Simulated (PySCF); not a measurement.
Si(H)2(OH)(OEt) (C2H8O2Si), SMILES CCO[SiH2]O.

The structure is a stationary point at r2SCAN-D4/def2-SVP. One conformer was computed; it need not be the lowest.

Two levels are set side by side: TDDFT-PBE/def2-SVPD (PySCF) and TDDFT-B3LYP/def2-SVPD (PySCF). Vertical, same geometry. The lowest singlet is HOMO→LUMO 98 % with PBE and HOMO→LUMO 97 % with the other functional; states are paired by order. Differences are taken from unrounded values.

| quantity | TDDFT-B3LYP |
|---|---|
| lowest singlet excitation (eV) | 7.06 |
| lowest triplet excitation (TDA) (eV) | 6.83 |

What does TDDFT-PBE give, and how far is it from TDDFT-B3LYP? (The exact figures need the calculation; the answer reports its results.)


```
quantity                              TDDFT-PBE  TDDFT-PBE minus TDDFT-B3LYP
------------------------------------  ---------  ---------------------------
lowest singlet excitation (eV)             6.24                        -0.82
lowest triplet excitation (TDA) (eV)       6.04                        -0.79
```

A lower first singlet is the usual sign of a functional without exact exchange. Differences between two approximate levels are no errors against the true value.

Rough cost on one machine, each run with all the roots and properties that it gave: TDDFT-B3LYP against TDDFT-PBE about 4 times.
